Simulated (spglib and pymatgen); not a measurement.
Space group P2₁/c (No. 14); a = 12.0241 Å, b = 8.3364 Å, c = 9.0131 Å, α = γ = 90.00°, β = 106.19°

| atom | site | symmetry | x | y | z |
|---|---|---|---|---|---|
| K | 4e | 1 | 0.1556 | 0.0894 | 0.3075 |
| K | 4e | 1 | 0.4534 | 0.4245 | 0.2705 |
| Ge | 4e | 1 | 0.7580 | 0.1330 | 0.0484 |
| Se | 4e | 1 | 0.1378 | 0.5512 | 0.1902 |
| Se | 4e | 1 | 0.0777 | 0.7861 | 0.0456 |
| Se | 4e | 1 | 0.3007 | 0.1233 | 0.0360 |
| Se | 4e | 1 | 0.6254 | 0.3306 | 0.0368 |

Question: Which lines does a powder of this crystal give with Co Kα radiation (λ = 1.79026 Å)?

Answer: Simulated powder pattern, Co Kα, λ = 1.79026 Å (kinematic, ideal powder, no thermal factors, no anomalous dispersion; the 30 strongest lines at most, above 1 %, up to 2θ = 90°):

```json
[
 {"2θ (°)": "8.89", "d (Å)": "11.547", "I/Imax (%)": "16", "hkl": "(100)"},
 {"2θ (°)": "15.22", "d (Å)": "6.759", "I/Imax (%)": "93", "hkl": "(110)"},
 {"2θ (°)": "17.15", "d (Å)": "6.004", "I/Imax (%)": "23", "hkl": "(011)"},
 {"2θ (°)": "17.84", "d (Å)": "5.774", "I/Imax (%)": "37", "hkl": "(200)"},
 {"2θ (°)": "22.28", "d (Å)": "4.634", "I/Imax (%)": "58", "hkl": "(-2 1 1)"},
 {"2θ (°)": "23.87", "d (Å)": "4.328", "I/Imax (%)": "48", "hkl": "(002)"},
 {"2θ (°)": "29.68", "d (Å)": "3.495", "I/Imax (%)": "26", "hkl": "(310)"},
 {"2θ (°)": "30.07", "d (Å)": "3.451", "I/Imax (%)": "36", "hkl": "(121)"},
 {"2θ (°)": "30.52", "d (Å)": "3.401", "I/Imax (%)": "65", "hkl": "(112)"},
 {"2θ (°)": "30.69", "d (Å)": "3.382", "I/Imax (%)": "92", "hkl": "(-3 0 2)"},
 {"2θ (°)": "33.19", "d (Å)": "3.134", "I/Imax (%)": "57", "hkl": "(-3 1 2)"},
 {"2θ (°)": "33.84", "d (Å)": "3.076", "I/Imax (%)": "30", "hkl": "(202)"},
 {"2θ (°)": "34.69", "d (Å)": "3.002", "I/Imax (%)": "64", "hkl": "(022)"},
 {"2θ (°)": "34.87", "d (Å)": "2.987", "I/Imax (%)": "100", "hkl": "(221)"},
 {"2θ (°)": "36.39", "d (Å)": "2.867", "I/Imax (%)": "16", "hkl": "(-3 2 1)"},
 {"2θ (°)": "36.91", "d (Å)": "2.828", "I/Imax (%)": "23", "hkl": "(320)"},
 {"2θ (°)": "36.94", "d (Å)": "2.825", "I/Imax (%)": "27", "hkl": "(-1 1 3)"},
 {"2θ (°)": "36.96", "d (Å)": "2.824", "I/Imax (%)": "53", "hkl": "(-4 1 1)"},
 {"2θ (°)": "37.81", "d (Å)": "2.763", "I/Imax (%)": "26", "hkl": "(-2 1 3)"},
 {"2θ (°)": "38.33", "d (Å)": "2.726", "I/Imax (%)": "29", "hkl": "(013)"},
 {"2θ (°)": "39.83", "d (Å)": "2.628", "I/Imax (%)": "26", "hkl": "(-1 3 1)"},
 {"2θ (°)": "52.16", "d (Å)": "2.036", "I/Imax (%)": "23", "hkl": "(223)"},
 {"2θ (°)": "53.91", "d (Å)": "1.975", "I/Imax (%)": "16", "hkl": "(-6 0 2)"},
 {"2θ (°)": "54.59", "d (Å)": "1.952", "I/Imax (%)": "15", "hkl": "(-2 4 1)"},
 {"2θ (°)": "57.78", "d (Å)": "1.853", "I/Imax (%)": "18", "hkl": "(-2 4 2)"},
 {"2θ (°)": "58.98", "d (Å)": "1.818", "I/Imax (%)": "15", "hkl": "(-5 3 1)"},
 {"2θ (°)": "59.00", "d (Å)": "1.818", "I/Imax (%)": "21", "hkl": "(-4 3 3)"},
 {"2θ (°)": "63.24", "d (Å)": "1.707", "I/Imax (%)": "23", "hkl": "(034)"},
 {"2θ (°)": "63.70", "d (Å)": "1.696", "I/Imax (%)": "16", "hkl": "(432)"},
 {"2θ (°)": "64.61", "d (Å)": "1.675", "I/Imax (%)": "15", "hkl": "(-4 1 5)"}
]
```

Coordinates from mp-29022 of the Materials Project (computed, not measured). By spglib and pymatgen, symprec 0.01 Å.
